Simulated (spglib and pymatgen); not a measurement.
This cell was written in a non-standard basis with a shifted origin.

```
NdNiAs
1.0
    4.09563     0.00000     4.06657
    2.04782     3.54692     0.00000
   -4.09563     0.00000     0.00000
As Nd Ni
1 1 1
Direct
  0.09681   0.76945   0.06330
  0.59681   0.10279   0.22996
  0.09681   0.43612   0.39663
```

Task: What is the symmetry of this crystal? Give space group, standard cell and sites.

Result: Hexagonal, point group -6m2, Pearson symbol hP3; the primitive cell holds 3 atoms. Sites, in one of the equivalent choices of origin:

Space group P-6m2 (No. 187); a = b = 4.0956 Å, c = 4.0666 Å, α = β = 90.00°, γ = 120.00°

```
atom  site  symmetry       x       y       z
----  ----  --------  ------  ------  ------
Nd      1f      -6m2  0.6667  0.3333  0.5000
Ni      1c      -6m2  0.3333  0.6667  0.0000
As      1a      -6m2  0.0000  0.0000  0.0000
```

Coordinates from mp-1206685 of the Materials Project (computed, not measured). Analysis: spglib and pymatgen, 0.01 Å.
